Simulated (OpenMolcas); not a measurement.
System: [Fe(NH3)6]2+, a model complex in vacuum: octahedral, Fe–NH3 2.23 Å; shape imposed, not necessarily the one it adopts.

```xyz
25

Fe     0.0000     0.0000     0.0000
N      2.2250     0.0000     0.0000
H      2.6235     0.9389     0.0000
H      2.6235    -0.4695     0.8131
H      2.6235    -0.4694    -0.8131
N     -2.2250     0.0000     0.0000
H     -2.6235     0.9389     0.0000
H     -2.6235    -0.4695    -0.8131
H     -2.6235    -0.4694     0.8131
N      0.0000     2.2250     0.0000
H      0.0000     2.6235     0.9389
H      0.8131     2.6235    -0.4695
H     -0.8131     2.6235    -0.4694
N      0.0000    -2.2250     0.0000
H      0.0000    -2.6235     0.9389
H     -0.8131    -2.6235    -0.4695
H      0.8131    -2.6235    -0.4694
N      0.0000     0.0000     2.2250
H      0.9389     0.0000     2.6235
H     -0.4695     0.8131     2.6235
H     -0.4694    -0.8131     2.6235
N      0.0000     0.0000    -2.2250
H      0.9389     0.0000    -2.6235
H     -0.4695    -0.8131    -2.6235
H     -0.4694     0.8131    -2.6235
```

Total charge +2.

### Question
Write the OpenMolcas input for a CASSCF on the 3d orbitals of Fe, averaged over all states of the highest spin that this space holds, in ANO-RCC-VDZ with RICD, no symmetry, and integrals for a later spin-orbit step. Starting orbitals come from a file.

### Answer
Fe2+ has 6 active electrons in 5 orbitals; the highest spin is the quintet, with 5 states.

```
&GATEWAY
Coord
25
Angstrom
Fe     0.000000     0.000000     0.000000
N      2.225000     0.000000     0.000000
H      2.623550     0.938910     0.000000
H      2.623550    -0.469460     0.813120
H      2.623550    -0.469450    -0.813130
N     -2.225000     0.000000     0.000000
H     -2.623550     0.938910     0.000000
H     -2.623550    -0.469460    -0.813120
H     -2.623550    -0.469450     0.813130
N      0.000000     2.225000     0.000000
H      0.000000     2.623550     0.938910
H      0.813120     2.623550    -0.469460
H     -0.813130     2.623550    -0.469450
N      0.000000    -2.225000     0.000000
H      0.000000    -2.623550     0.938910
H     -0.813120    -2.623550    -0.469460
H      0.813130    -2.623550    -0.469450
N      0.000000     0.000000     2.225000
H      0.938910     0.000000     2.623550
H     -0.469460     0.813120     2.623550
H     -0.469450    -0.813130     2.623550
N      0.000000     0.000000    -2.225000
H      0.938910     0.000000    -2.623550
H     -0.469460    -0.813120    -2.623550
H     -0.469450     0.813130    -2.623550
Basis = ANO-RCC-VDZ
Group = NoSym
NoMove
RICD
AMFI
AngMom = 0.0 0.0 0.0
&SEWARD
* start.h5: active orbitals start as Fe1 3d, inactive ones as the lowest guess orbitals orthogonal to them
&RASSCF
FileOrb = start.h5
Spin = 5
NActEl = 6 0 0
Inactive = 39
RAS2 = 5
CIRoot = 5 5 1
Iter = 200 100
OrbListing = nothing
PrWf = 0.1
```

This input converged in 13 iterations.
